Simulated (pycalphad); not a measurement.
Source of the numbers: pycalphad with the COST 507 light-alloy database (1999); pressure 1 atm. The database dates from 1999; later assessments differ in places, in temperatures and in the compounds included. Diffusion is slow at the low end, where real alloys seldom reach equilibrium.

Molar enthalpy of Ni-0.07Cu (at.%) in equilibrium (SER reference):

```csv
T (K),H (kJ/mol),phases
1900,72.34,liquid
1800,68.03,liquid
1750,65.88,liquid
1700,46.37,fcc
1650,44.45,fcc
1600,42.56,fcc
1500,38.84,fcc
1400,35.23,fcc
1300,31.70,fcc
1200,28.27,fcc
1100,24.94,fcc
1000,21.69,fcc
900,18.52,fcc
800,15.42,fcc
700,12.34,fcc
600,8.98,fcc
500,5.66,fcc
```

Cooling from 1750 K to 1700 K, across the freezing range, releases 19.5 kJ/mol, or 332 J/g. The slope is 43 J/(mol K) in the liquid and 38 J/(mol K) just below the solidus, where it includes any heat of precipitation. Liquidus 1728 K, solidus 1728 K. Changes were sought between steps of 50 K, so a narrower field can be missed.
